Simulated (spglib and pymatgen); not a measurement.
Simulated powder pattern, Co Kα, λ = 1.79026 Å (kinematic, ideal powder, no thermal factors, no anomalous dispersion; the 14 strongest lines at most, above 1 %, up to 2θ = 90°):

```csv
2θ (°),I/Imax (%)
8.14,32
16.32,4.1
24.58,3.0
42.45,22
43.30,1.2
45.77,3.2
49.67,100
50.40,19
54.78,2.4
67.96,16
77.68,18
```

To which candidate does the pattern belong?
(A) AlCr4GaC2, P-6m2 (No. 187), a = b = 2.8547 Å, c = 12.6141 Å, α = β = 90.00°, γ = 120.00°
(B) TiAl2Cr3C2, P3m1 (No. 156), a = b = 2.8920 Å, c = 12.9383 Å, α = β = 90.00°, γ = 120.00°
(C) AlVCrC, P-3m1 (No. 164), a = b = 2.8811 Å, c = 12.8704 Å, α = β = 90.00°, γ = 120.00°

A, AlCr4GaC2, P-6m2 (No. 187), a = b = 2.8547 Å, c = 12.6141 Å, α = β = 90.00°, γ = 120.00°

Other candidates: AlVCrC, DFT-relaxed, Materials Project mp-1228847; TiAl2Cr3C2, DFT-relaxed, Materials Project mp-1217049.

The structure is the DFT-relaxed one (GGA, GGA+U or r2SCAN) of Materials Project entry mp-1228967. Worked out with spglib and pymatgen to 0.01 Å.
